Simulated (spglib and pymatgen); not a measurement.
## CuH$_{2}$SeO$_{5}$: a form to analyse

Data:

```xyz
18
Lattice="5.1817 0.0000 0.0000 -0.8624 5.6203 0.0000 -2.1864 -1.8756 7.1017" Properties=species:S:1:pos:R:3 pbc="T T T"
Cu     0.0000     0.0000     0.0000
Cu     1.0665     1.8724     3.5508
H      2.6366     1.1983     5.3838
H     -0.5037     2.5464     1.7179
H     -1.8905     2.5242     4.7176
H      4.0234     1.2206     2.3840
Se     1.7046     4.4997     1.6447
Se     0.4283    -0.7549     5.4569
O      2.7174     4.5473     0.2919
O     -0.5845    -0.8025     6.8098
O      0.1045     4.2810     1.1043
O      2.0284    -0.5363     5.9974
O      2.6957     0.2139     2.6269
O     -0.5628     3.5308     4.4748
O      2.1328     3.0917     2.4622
O      0.0001     0.6530     4.6395
O     -0.2980     1.6574     2.1007
O      2.4310     2.0874     5.0010
```

Find the space group, the conventional cell and the occupied Wyckoff positions.

Triclinic, point group -1, Pearson symbol aP18; the primitive cell holds 18 atoms. Sites, in one of the equivalent choices of origin:

Space group P-1 (No. 2); a = 5.182 Å, b = 5.686 Å, c = 7.664 Å, α = 101.46°, β = 106.58°, γ = 98.72°

| atom | site | symmetry | x | y | z |
|---|---|---|---|---|---|
| Cu | 1a | -1 | 0.0000 | 0.0000 | 0.0000 |
| Cu | 1h | -1 | 0.5000 | 0.5000 | 0.5000 |
| H | 2i | 1 | 0.0937 | 0.5338 | 0.2419 |
| H | 2i | 1 | 0.0271 | 0.6708 | 0.6643 |
| Se | 2i | 1 | 0.4272 | 0.1221 | 0.7684 |
| O | 2i | 1 | 0.3213 | 0.1772 | 0.9589 |
| O | 2i | 1 | 0.2212 | 0.8136 | 0.1555 |
| O | 2i | 1 | 0.7032 | 0.1615 | 0.3699 |
| O | 2i | 1 | 0.3313 | 0.3342 | 0.6533 |
| O | 2i | 1 | 0.1328 | 0.3936 | 0.2958 |

Structure: Materials Project mp-23955, relaxed with DFT. By spglib and pymatgen, symprec 0.01 Å.
